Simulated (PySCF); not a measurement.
Gas-phase reaction: SiF₂(OH)₂ + 4 SiHF → 3 F₂ + 2 SiO + c-Si₃H₆

Method: PySCF energies plus ideal-gas RRHO corrections (1 bar). † marks an energy on the PBE0/def2-TZVP geometry and frequencies; other levels use their own. CCSD(T) freezes the core. All species are closed-shell singlets. No R ln 2 is added for the mirror-image form of SiF₂(OH)₂. SiF₂(OH)₂, SiHF, c-Si₃H₆: computed as isolated molecules; such fragments, hydroxides, amides, oligomers or adducts are transient or little studied in the gas. CCSD(T) isn't extrapolated to the basis-set limit; its ΔH°(298 K) is 1996.7 kJ in def2-SVP and 2143.0 kJ in def2-TZVPP. The harmonic model lacks anharmonicity and excited electronic states, which grow with temperature; levels with a mode under 35 cm⁻¹ are left out. Internal rotation in SiF₂(OH)₂ is treated as a harmonic vibration of one conformer, which makes the entropy rough. Warning, large T1 diagnostic: SiO (CCSD(T)/def2-TZVPP†).

```json
[
 {"level": "BLYP/def2-TZVP†", "ΔE electronic, kJ": "2030", "ΔH°(298 K), kJ": "2017", "ΔS°(298 K), J/K": "55", "ΔG°(2500 K), kJ": "1859"},
 {"level": "CCSD(T)/def2-TZVPP†", "ΔE electronic, kJ": "2156", "ΔH°(298 K), kJ": "2143", "ΔS°(298 K), J/K": "55", "ΔG°(2500 K), kJ": "1985"},
 {"level": "HF/def2-TZVP†", "ΔE electronic, kJ": "2433", "ΔH°(298 K), kJ": "2420", "ΔS°(298 K), J/K": "55", "ΔG°(2500 K), kJ": "2262"},
 {"level": "M06-2X/def2-TZVP†", "ΔE electronic, kJ": "2264", "ΔH°(298 K), kJ": "2251", "ΔS°(298 K), J/K": "55", "ΔG°(2500 K), kJ": "2093"},
 {"level": "PBE/def2-SVP", "ΔE electronic, kJ": "1878", "ΔH°(298 K), kJ": "1864", "ΔS°(298 K), J/K": "53", "ΔG°(2500 K), kJ": "1708"},
 {"level": "PBE0/def2-SVP†", "ΔE electronic, kJ": "1997", "ΔH°(298 K), kJ": "1984", "ΔS°(298 K), J/K": "55", "ΔG°(2500 K), kJ": "1826"}
]
```
ΔH° is lowest at PBE/def2-SVP and highest at HF/def2-TZVP†. No reference value is set beside these.
